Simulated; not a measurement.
# Sc on V(100): change of the work function, part 3 of 5

Aim: the work function of V(100) at several coverages of Sc (hollow site), and the dipole that each adsorbate carries.

Plane-wave DFT, PBE-D3(BJ), built-in PAW (the session's first sound run).

So far, work function, upper face (eV): step 2 (the clean slab) 3.71; step 3 (46 atoms, coverage 0.111 ML, cell 3x3) 3.39.

## (4) The covered slab, k-mesh 5×5×1, coverage 0.25 ML

System of this step: ScV20 (Sc/V(100)). The cell holds 21 atoms: 20 V and 1 Sc. Its edges and angles: a = 6.040 Å, b = 6.040 Å, c = 26.339 Å, α = 90.0°, β = 90.0°, γ = 90.0°. Vacuum lies along c.

Another coverage, to see how the dipoles act on each other as their distance changes.

File input.yaml:

```yaml
crystal:
  lattice:
    - [6.04, 0.0, 0.0]
    - [0.0, 6.04, 0.0]
    - [0.0, 0.0, 26.3386068317]
  atoms:
    - { symbol: V, position: [0.0, 0.0, 0.3417037225] }
    - { symbol: V, position: [0.25, 0.25, 0.3990340138] }
    - { symbol: V, position: [0.0, 0.0, 0.453435152] }
    - { symbol: V, position: [0.25, 0.25, 0.5104778669] }
    - { symbol: V, position: [0.0, 0.0, 0.5582613262] }
    - { symbol: V, position: [0.0, 0.5, 0.3417037225] }
    - { symbol: V, position: [0.25, 0.75, 0.3990340138] }
    - { symbol: V, position: [0.0, 0.5, 0.453435152] }
    - { symbol: V, position: [0.25, 0.75, 0.5104778669] }
    - { symbol: V, position: [0.0, 0.5, 0.5582613262] }
    - { symbol: V, position: [0.5, 0.0, 0.3417037225] }
    - { symbol: V, position: [0.75, 0.25, 0.3990340138] }
    - { symbol: V, position: [0.5, 0.0, 0.453435152] }
    - { symbol: V, position: [0.75, 0.25, 0.5104778669] }
    - { symbol: V, position: [0.5, 0.0, 0.5582613262] }
    - { symbol: V, position: [0.5, 0.5, 0.3417037225] }
    - { symbol: V, position: [0.75, 0.75, 0.3990340138] }
    - { symbol: V, position: [0.5, 0.5, 0.453435152] }
    - { symbol: V, position: [0.75, 0.75, 0.5104778669] }
    - { symbol: V, position: [0.5, 0.5, 0.5582613262] }
    - { symbol: Sc, position: [0.25, 0.25, 0.6582962775] }
kpoints:
  mp_grid: { grid: [5, 5, 1] }
hamiltonian:
  xc: pbe
  dispersion: d3bj
scf:
  occupations: { method: fermi_dirac, width: 0.1 }
  convergence: { dr2_threshold: 1.0e-08 }
efield:
  axis: 3
  dipole_correction: true
  ramp_position: 0.97
  ramp_width: 0.06
relax:
  f_tol: 0.02
  max_steps: 60
  constraints: [{ sites: [0, 1, 5, 6, 10, 11, 15, 16] }]
output:
  bader: true
  dos: { projected: true, e_range: [-8, 4] }
  write_potential: true
  write_density: true
  volumetric_format: npy
  elf: true
```

On the command line:

```
dft run input.yaml --threads 4 --pin off --max-ram 12288MiB --backend cpu --events-out ev --progress --plain --runs-dir out
```

Numbers of over 12 decimals in the logs are rounded to 6 here.

Log:

```text
[...]
Crystal: 21 atoms, lattice volume = 960.875 Å³
Basis set: ecut = 420 eV, 18765 PW (Γ), exchange–correlation on 90×90×360 points (8 copies of the dense FFT grid, shifted against one another)
Bands: 163, of which v1, the nominal top of the filled ones, is band 136 counted from 1 (135 counted from 0)
Symmetry: 8 space group operations
[...]
k-points: 6 of 25
[...]
SCF iter   1: F=—  HF=-60382.054690 eV  |F-HF|=—  |Δ(HF+E_count)|=         —  Δρ=3.53e-2  dr2=1.45e2  ethr=1.77e-3  p=0.384 e·Å  D=7.23e-2 V/Å  ΔV_dip=-1.90 eV  dr2_dipole=5.89e1  V_vac-E_F(+/−)=2.06/3.96 eV  ⟨swp⟩=10.3  Hψ=4332  notcnv=0
[...]
SCF iter  13: F=-60381.061990 eV  HF=-60381.061990 eV  |F-HF|=2.26e-9  |Δ(HF+E_count)|=   2.59e-8  Δρ=3.75e-7  dr2=4.23e-9  ethr=3.69e-12  p=0.211 e·Å  D=3.97e-2 V/Å  ΔV_dip=-1.05 eV  dr2_dipole=1.10e-9  V_vac-E_F(+/−)=2.78/3.83 eV  ⟨swp⟩=9.8  Hψ=5592  notcnv=0
SCF 1 converged in 13 iterations: F = -60381.061990 eV  dr2 = 4.23e-9
[...]
relax step   1: F+E_penalty+E_count = -60381.06198981 eV  Δ(F+E_penalty+E_count) = +0.000e0 eV  max|allowed force component| = 2.018e0 eV/Å  Δτ_max = 0.0000 Å  (13 SCF iters, accepted)
[...]
SCF iter  11: F=-60381.510887 eV  HF=-60381.510887 eV  |F-HF|=2.13e-9  |Δ(HF+E_count)|=   4.77e-9  Δρ=2.60e-7  dr2=1.20e-9  ethr=3.69e-12  p=0.220 e·Å  D=4.14e-2 V/Å  ΔV_dip=-1.09 eV  dr2_dipole=6.25e-11  V_vac-E_F(+/−)=2.74/3.83 eV  ⟨swp⟩=10.3  Hψ=6203  notcnv=0
SCF 2 converged in 11 iterations: F = -60381.510887 eV  dr2 = 1.20e-9
relax step   2: F+E_penalty+E_count = -60381.51088708 eV  Δ(F+E_penalty+E_count) = -4.489e-1 eV  max|allowed force component| = 1.999e0 eV/Å  Δτ_max = 0.1949 Å  (11 SCF iters, accepted)
[...]
SCF iter  10: F=-60381.920992 eV  HF=-60381.920992 eV  |F-HF|=1.31e-8  |Δ(HF+E_count)|=   7.60e-8  Δρ=6.43e-7  dr2=6.02e-9  ethr=3.69e-12  p=0.220 e·Å  D=4.14e-2 V/Å  ΔV_dip=-1.09 eV  dr2_dipole=4.82e-10  V_vac-E_F(+/−)=2.74/3.83 eV  ⟨swp⟩=12.2  Hψ=6758  notcnv=0
SCF 3 converged in 10 iterations: F = -60381.920992 eV  dr2 = 6.02e-9
[...]
relax step   3: F+E_penalty+E_count = -60381.92099192 eV  Δ(F+E_penalty+E_count) = -4.101e-1 eV  max|allowed force component| = 1.740e0 eV/Å  Δτ_max = 0.1941 Å  (10 SCF iters, accepted)
[...]
relax step   4: F+E_penalty+E_count = -60382.23898648 eV  Δ(F+E_penalty+E_count) = -3.180e-1 eV  max|allowed force component| = 1.228e0 eV/Å  Δτ_max = 0.1962 Å  (10 SCF iters, accepted)
[...]
relax step   5: F+E_penalty+E_count = -60382.43431072 eV  Δ(F+E_penalty+E_count) = -1.953e-1 eV  max|allowed force component| = 7.228e-1 eV/Å  Δτ_max = 0.2000 Å  (11 SCF iters, accepted)
[...]
relax step   6: F+E_penalty+E_count = -60382.50325032 eV  Δ(F+E_penalty+E_count) = -6.894e-2 eV  max|allowed force component| = 1.724e-1 eV/Å  Δτ_max = 0.1349 Å  (10 SCF iters, accepted)
[...]
relax step   7: F+E_penalty+E_count = -60382.50585178 eV  Δ(F+E_penalty+E_count) = -2.601e-3 eV  max|allowed force component| = 4.557e-2 eV/Å  Δτ_max = 0.0230 Å  (8 SCF iters, accepted)
SCF iter   1: F=—  HF=-60382.508334 eV  |F-HF|=—  |Δ(HF+E_count)|=         —  Δρ=9.21e-4  dr2=4.21e-2  ethr=5.94e-5  p=0.176 e·Å  D=3.31e-2 V/Å  ΔV_dip=-0.87 eV  dr2_dipole=6.84e-3  V_vac-E_F(+/−)=2.96/3.83 eV  ⟨swp⟩=2.0  Hψ=1533  notcnv=0
[...]
SCF iter   8: F=-60382.506505 eV  HF=-60382.506505 eV  |F-HF|=2.32e-9  |Δ(HF+E_count)|=   6.04e-8  Δρ=3.24e-7  dr2=1.74e-9  ethr=3.69e-12  p=0.174 e·Å  D=3.29e-2 V/Å  ΔV_dip=-0.87 eV  dr2_dipole=1.97e-11  V_vac-E_F(+/−)=2.96/3.83 eV  ⟨swp⟩=11.3  Hψ=6771  notcnv=0
SCF 8 converged in 8 iterations: F = -60382.506505 eV  dr2 = 1.74e-9
relax step   8: F+E_penalty+E_count = -60382.50650489 eV  Δ(F+E_penalty+E_count) = -6.531e-4 eV  max|allowed force component| = 7.570e-3 eV/Å  Δτ_max = 0.0104 Å  (8 SCF iters, accepted)
[...]
SCF converged after 8 iterations
Free energy (F): -60382.506505 eV
[...]
Internal energy: -60381.517717 eV  (E = F + TS)
E sigma→0 (E₀):  -60382.012111 eV
Entropy (-TS):   -0.988788 eV (-47.085 meV/atom)
Fermi energy:    2.685979 eV
Dipole field:    D = 0.032855 V/Å  (p = 0.174467 e·Å, saw-weighted, corrected)
Work function:   Φ+ = 2.9632 eV   Φ− = 3.8285 eV
[...]
--- Forces (eV/Å), atoms counted from 1 ---
  atom   1  V     -0.01764096    -0.01764096     1.33573417
  atom   2  V      0.00000000     0.00000000    -1.20953777
  atom   3  V     -0.00098128    -0.00098128    -0.00412453
  atom   4  V     -0.00000000     0.00000000    -0.00757023
  atom   5  V     -0.00163065    -0.00163065     0.00233005
  atom   6  V     -0.01764096     0.01764096     1.33573417
  atom   7  V     -0.00000000     0.00000000    -1.36221889
  atom   8  V     -0.00098128     0.00098128    -0.00412453
  atom   9  V      0.00000000     0.00000000     0.00409358
  atom  10  V     -0.00163065     0.00163065     0.00233005
  atom  11  V      0.01764096    -0.01764096     1.33573417
  atom  12  V     -0.00000000     0.00000000    -1.36221889
  atom  13  V      0.00098128    -0.00098128    -0.00412453
  atom  14  V      0.00000000     0.00000000     0.00409358
  atom  15  V      0.00163065    -0.00163065     0.00233005
  atom  16  V      0.01764096     0.01764096     1.33573417
  atom  17  V     -0.00000000     0.00000000    -1.40350820
  atom  18  V      0.00098128     0.00098128    -0.00412453
  atom  19  V     -0.00000000     0.00000000    -0.00436517
  atom  20  V      0.00163065     0.00163065     0.00233005
  atom  21  Sc     0.00000000     0.00000000     0.00548016
  max |Σ_I F_I| component: 6.91e-6 eV/Å
--- Band table (eV; the first three rows and the last of 6) ---
  k-point 0: bands = [... 132 lower, 2.6946, 2.7984, 2.9388, 2.9388, 2.9472, 3.0678, 3.0725, 3.0725, ... 23 higher]
  k-point 1: bands = [... 132 lower, 2.5756, 2.6225, 2.6836, 2.8907, 2.9893, 3.0290, 3.0436, 3.1253, ... 23 higher]
  k-point 2: bands = [... 132 lower, 2.5086, 2.6199, 2.6251, 2.6807, 2.7390, 2.7765, 2.8896, 2.9641, ... 23 higher]
  k-point 5: bands = [... 132 lower, 2.2122, 2.2211, 2.2363, 2.4918, 2.6611, 2.7712, 2.7877, 2.8124, ... 23 higher]
--- Relaxed structure (8 steps of the walk, 8 accepted, 0 SCFs on fresh bases) ---
  F+E_penalty+E_count = -60382.50650489 eV   max|allowed force component| = 7.570e-3 eV/Å
  atoms:
    - { symbol: V, position: [0.0, 0.0, 0.341704] }
    - { symbol: V, position: [0.25, 0.25, 0.3990340138] }
    - { symbol: V, position: [0.00179222, 0.00179222, 0.453040] }
    - { symbol: V, position: [0.25, 0.25, 0.513888] }
    - { symbol: V, position: [-0.010204, -0.010204, 0.558525] }
    - { symbol: V, position: [0.0, 0.5, 0.341704] }
    - { symbol: V, position: [0.25, 0.750000, 0.3990340138] }
    - { symbol: V, position: [0.00179222, 0.498208, 0.453040] }
    - { symbol: V, position: [0.25, 0.750000, 0.509713] }
    - { symbol: V, position: [-0.010204, 0.510204, 0.558525] }
    - { symbol: V, position: [0.5, 0.0, 0.341704] }
    - { symbol: V, position: [0.750000, 0.25, 0.3990340138] }
    - { symbol: V, position: [0.498208, 0.00179222, 0.453040] }
    - { symbol: V, position: [0.750000, 0.25, 0.509713] }
    - { symbol: V, position: [0.510204, -0.010204, 0.558525] }
    - { symbol: V, position: [0.5, 0.5, 0.341704] }
    - { symbol: V, position: [0.750000, 0.750000, 0.3990340138] }
    - { symbol: V, position: [0.498208, 0.498208, 0.453040] }
    - { symbol: V, position: [0.750000, 0.750000, 0.508494] }
    - { symbol: V, position: [0.510204, 0.510204, 0.558525] }
    - { symbol: Sc, position: [0.25, 0.25, 0.622092] }
--- Bader charges: 21 sites ---
  site symbol  charge [e]  shift [e]
     0      V     -0.0819     0.0002
     1      V     -0.0128     0.0008
     2      V      0.1415     0.0013
     3      V     -0.0145     0.0009
     4      V     -0.2319     0.0000
     5      V     -0.0819     0.0002
     6      V      0.0141     0.0005
     7      V      0.1415     0.0013
     8      V      0.0326     0.0009
     9      V     -0.2319     0.0000
    10      V     -0.0819     0.0002
    11      V      0.0142     0.0005
    12      V      0.1415     0.0013
    13      V      0.0326     0.0009
    14      V     -0.2319     0.0000
    15      V     -0.0819     0.0002
    16      V      0.0133     0.0007
    17      V      0.1415     0.0013
    18      V     -0.0357     0.0011
    19      V     -0.2320     0.0000
    20     Sc      0.6453     0.0002
  estimated error of the sums over rays = 8.2e-4 e
```

The job ended after 6.2 min (4 threads of Arm Neoverse V1, shared host; peak memory 3.5 GiB; 25 min of CPU time).

Relaxation path:

| step | energy less that of the first step (eV) | largest force component (eV/Å) |
| --- | --- | --- |
| 1 | 0.0000 | 2.0184 |
| 2 | -0.4489 | 1.9991 |
| 3 | -0.8590 | 1.7397 |
| 4 | -1.1770 | 1.2276 |
| 5 | -1.3723 | 0.7228 |
| 6 | -1.4413 | 0.1724 |
| 7 | -1.4439 | 0.0456 |
| 8 | -1.4445 | 0.0076 |

The run keeps the 8 symmetry operations that it works with, so distortions that break them were not tested.

The atoms that moved most (Å):

| atom | dx | dy | dz | length |
| --- | --- | --- | --- | --- |
| Sc21 | 0.000 | 0.000 | -0.954 | 0.954 |
| V4 | 0.000 | 0.000 | 0.090 | 0.090 |
| V20 | 0.062 | 0.062 | 0.007 | 0.087 |
| V15 | 0.062 | -0.062 | 0.007 | 0.087 |
| V10 | -0.062 | 0.062 | 0.007 | 0.087 |
| V5 | -0.062 | -0.062 | 0.007 | 0.087 |
| V19 | 0.000 | 0.000 | -0.052 | 0.052 |
| V14 | 0.000 | 0.000 | -0.020 | 0.020 |

The relaxed structure:

```cif
data_structure
_symmetry_space_group_name_H-M 'P 1'
_symmetry_Int_Tables_number 1
_cell_length_a 6.0400
_cell_length_b 6.0400
_cell_length_c 26.3386
_cell_angle_alpha 90.000
_cell_angle_beta 90.000
_cell_angle_gamma 90.000
_cell_volume 960.87
loop_
_atom_site_label
_atom_site_type_symbol
_atom_site_fract_x
_atom_site_fract_y
_atom_site_fract_z
_atom_site_occupancy
V1 V 0.00000 0.00000 0.34170 1
V2 V 0.25000 0.25000 0.39903 1
V3 V 0.00179 0.00179 0.45304 1
V4 V 0.25000 0.25000 0.51389 1
V5 V 0.98980 0.98980 0.55852 1
V6 V 0.00000 0.50000 0.34170 1
V7 V 0.25000 0.75000 0.39903 1
V8 V 0.00179 0.49821 0.45304 1
V9 V 0.25000 0.75000 0.50971 1
V10 V 0.98980 0.51020 0.55852 1
V11 V 0.50000 0.00000 0.34170 1
V12 V 0.75000 0.25000 0.39903 1
V13 V 0.49821 0.00179 0.45304 1
V14 V 0.75000 0.25000 0.50971 1
V15 V 0.51020 0.98980 0.55852 1
V16 V 0.50000 0.50000 0.34170 1
V17 V 0.75000 0.75000 0.39903 1
V18 V 0.49821 0.49821 0.45304 1
V19 V 0.75000 0.75000 0.50849 1
V20 V 0.51020 0.51020 0.55852 1
Sc21 Sc 0.25000 0.25000 0.62209 1
```

Numbers from this step:

| Item | Value |
| --- | --- |
| energy at zero smearing | -60382.0121 eV |
| work function, upper face | 2.963 eV |
| work function, lower face | 3.829 eV |
| dipole along the normal | 0.1745 e·Å |
| step between the vacuum levels | -0.8654 eV |

The density of states has structure finer than the step of the table below, so its rows give means over 0.25 eV, whole bins alone (the curve runs from -8 to 1.35 eV). Peaks (eV: height): -1.410: 67.6, -1.230: 75.8, -1.110: 51.5, -0.960: 72.0, -0.870: 58.7, 0.240: 74.2, 0.480: 63.3.

Table of density of states by energy, zero at the Fermi level; means over each step:

energy (eV), density of states (states/eV a cell) and a bar:
```
    -6.50        0.0 
    -6.25        0.1 
    -6.00        1.4 #
    -5.75        1.3 #
    -5.50        2.2 #
    -5.25        1.6 #
    -5.00        0.9 #
    -4.75        2.2 #
    -4.50        4.6 ###
    -4.25        2.3 #
    -4.00        3.5 ##
    -3.75        3.2 ##
    -3.50        9.7 ######
    -3.25        7.9 #####
    -3.00       17.0 ###########
    -2.75       24.8 ################
    -2.50       25.2 ################
    -2.25       30.4 ###################
    -2.00       23.4 ###############
    -1.75       23.6 ###############
    -1.50       29.6 ###################
    -1.25       33.5 #####################
    -1.00       47.6 ##############################
    -0.75       39.3 #########################
    -0.50       38.1 ########################
    -0.25       29.3 ##################
     0.00       24.8 ################
     0.25       42.3 ###########################
     0.50       41.6 ##########################
     0.75       24.5 ###############
     1.00       21.9 ##############
```

Projected DOS per atom over height of the atomic layer and energy from the Fermi level. Layers: V4 V4 V4 V4 V4 Sc from below.

Ten even steps from '_' (0.00 states/eV) to '@' (3.51 states/eV), each cell a mean:
```
**::--..==**
++..::..====
@@----::**%%
==::::::--==
**====--++--
**++++++**==
========++::
::--::--::..
====------..
..--==----..
....::::....
__......____
____________
____________
____________
____________
____________
____________
____________
____________
____________
____________
```
Columns: height of the atomic layer (Å) from 9 to 16.4 (not evenly spaced); rows upwards: energy from the Fermi level (eV) from -7.96 to 1.34.

ELF in the ca plane at fractional y = 0.250, with atoms of V and Sc within 0.2 Å of it. It is the smooth field of the valence electrons, not physical close to the nuclei.

Ten even steps from '0' (0.00) to '9' (0.74), each cell a mean:
```
33445764335666543467655665443210000000000000
45566632222566322224555666542110000000000000
67787327984254279842466654321000000000000000
78886239996242399961366653211000000000000000
67886328996253389951466654321000000000000000
56677524653365246533566655432100000000000000
34456652224666422246655666543210000000000000
33345776456655654577656543332211000000000000
33445764335665543357765221111121000000000000
45566632323466322324763365310111100000000000
67887427984255258852543889820011100000000000
78986239996144289982325835940011100000000000
68886328996254279972434867940011100000000000
56777524653365235633652689510011100000000000
34456652124666421236873222101111100000000000
33345776557655665577765432122221000000000000
```
Columns run along c (16.0 Å, from fractional 0.29 to 0.89 of the cell), rows up along a (6.0 Å). Atoms in or near the plane, at fractional coordinates: V at (0.40, 0.25), V at (0.51, 0.25), V at (0.40, 0.75), V at (0.51, 0.75), Sc at (0.62, 0.25).

Electrostatic potential energy in the ca plane at fractional y = 0.250, with atoms of V and Sc within 0.2 Å of it. With pseudopotentials it is smooth inside the atoms' cores, unlike the true potential.

Ten even steps from '0' (-29 eV) to '9' (7 eV), each cell a mean:
```
99999998888999988889999999999999999999999999
99999985346899853478999999999999999999999999
99999850002798500027999999999999999999999999
99999830210688302106999999999999999999999999
99999840101688301017999999999999999999999999
99999873114898621158999999999999999999999999
99999987678899876789999999999999999999999999
99988999999999999999999999999999999999999999
99999998888999988889998877889999999999999999
99999985346899864368987534678999999999999999
99999851002798610016885100268899999999999999
99999830210688402204873000157899999999999999
99999840101698501105884000157899999999999999
99999872114899731137986311478899999999999999
99999987678899887788998766788999999999999999
99988999999999999999999888899999999999999999
```
Columns run along c (16.0 Å, from fractional 0.29 to 0.89 of the cell; values clipped at the 3rd and 97th percentile), rows up along a (6.0 Å). Atoms in or near the plane, at fractional coordinates: V at (0.40, 0.25), V at (0.51, 0.25), V at (0.40, 0.75), V at (0.51, 0.75), Sc at (0.62, 0.25).

Valence density in the ca plane at fractional y = 0.250, with atoms of V and Sc within 0.2 Å of it. It is the smooth field of the valence electrons, not physical close to the nuclei.

Ten steps, logarithmic in the rise over the least value, from '0' (0 e/Å³) to '9' (14 e/Å³), each cell a mean:
```
00111222222222222222111100000000000000000000
00111223432222234322111000000000000000000000
00011236875222368752111000000000000000000000
00011248996322489962110000000000000000000000
00011237986222479852110000000000000000000000
00011225664222356532111000000000000000000000
00111222222222222222111000000000000000000000
00111222222222222222211110000000000000000000
00111222222222222222211111000000000000000000
00111223443222234432222344200000000000000000
00011236875222258853223677520000000000000000
00011248996322379973224788630000000000000000
00011237986222369973224788620000000000000000
00011224654222246642222465310000000000000000
00111222222222222222221222100000000000000000
00111222222222222222211110000000000000000000
```
Columns run along c (16.0 Å, from fractional 0.29 to 0.89 of the cell), rows up along a (6.0 Å). Atoms in or near the plane, at fractional coordinates: V at (0.40, 0.25), V at (0.51, 0.25), V at (0.40, 0.75), V at (0.51, 0.75), Sc at (0.62, 0.25).

The relaxation took 8 steps and lowered the energy by 1.4 eV; the largest force on the free atoms ends at 0.0076 eV/Å.

By hand: a sheet of dipoles makes a step −p/(ε₀A) in the electron's potential. With e/ε₀ = 180.95 V·Å, p = 0.1745 e·Å and A = 36.48 Å², that is −180.95 × (0.1745) / 36.48 = -0.865 eV, and the two vacuum levels of the run differ by -0.865 eV.

The covered face has 2.96 eV, -0.75 eV against the clean one; the bare back face has moved by -0.00 eV, a measure of how thin the slab is.

[end of part 3 of 5]

[Logs are printed without paths, hosts, clocks, repeated set-up lines and the standing remarks that a program may print on its own settings, such as how far it seeks lower states.]

[Hosts, paths, dates, database ids (printed as entryN), source tags and the programs' standing remarks are cut or masked in the printed files.]

[Maps of the electrostatic potential energy from the program leave out the sawtooth potential of an applied field or a dipole correction, so their vacuum need not be flat; planar profiles and work functions include it.]

[The density of states shown here was stored with 400 of the rows of the run's finer table, so its peaks can read low, often by over a quarter, or be missed, and its means over a window can be off by a tenth or more.]
